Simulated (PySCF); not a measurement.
Gas-phase reaction: 3 H2SiNH + NH3 → 2 N2 + 3 SiH4

Method: PySCF energies plus ideal-gas RRHO corrections (1 bar). † marks an energy on the PBE0/def2-TZVP geometry and frequencies. MP2 and CCSD(T) freeze the core. All species are closed-shell singlets. H2SiNH: computed as isolated molecules; such fragments, hydroxides, amides, oligomers or adducts are transient or little studied in the gas. MP2 isn't extrapolated to the basis-set limit. CCSD(T) isn't extrapolated to the basis-set limit.

MP2/def2-TZVPP† gives ΔH°(298 K) = -364 kJ.

What do BLYP/def2-TZVP†, M06-2X/def2-TZVP†, CCSD(T)/def2-TZVPP† give?

BLYP/def2-TZVP†: -350 kJ; M06-2X/def2-TZVP†: -373 kJ; CCSD(T)/def2-TZVPP†: -393 kJ. For scale, ΔH°(298 K) is -364 kJ at this level, -376 kJ at ωB97M-V/def2-TZVP†, and runs from -637 to 256 kJ over the 20 levels computed.
